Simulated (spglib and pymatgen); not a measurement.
# YRe₂SiC: a form to analyse

```
CELL_PARAMETERS angstrom
      1.97965    -5.45955     0.00000
      1.97965     5.45955     0.00000
      0.00000     0.00000     7.31729
ATOMIC_POSITIONS crystal
  Y  0.54358 0.45642 0.25000
  Y  0.45642 0.54358 0.75000
  Si 0.26566 0.73434 0.25000
  Si 0.73434 0.26566 0.75000
  Re 0.82618 0.17382 0.06082
  Re 0.17382 0.82618 0.93918
  Re 0.17382 0.82618 0.56082
  Re 0.82618 0.17382 0.43918
  C  0.00000 0.00000 0.00000
  C  0.00000 0.00000 0.50000
```

Problem. Compute the reciprocal basis b1, b2, b3 (a_i·b_j = 2π δ_ij).

Solution. rows in 1/Å:
```
 1.5869  -0.5754   0.0000
 1.5869   0.5754   0.0000
 0.0000   0.0000   0.8587
```

Zone volume 1.568 Å⁻³.

Problem. Reduce the Γ-centred 9×9×5 Monkhorst–Pack mesh by symmetry and time reversal: how many points are left?

Solution. 75 of 405.

The structure is the DFT-relaxed one (GGA, GGA+U or r2SCAN) of Materials Project entry mp-1205734. Worked out with spglib and pymatgen to 0.01 Å.
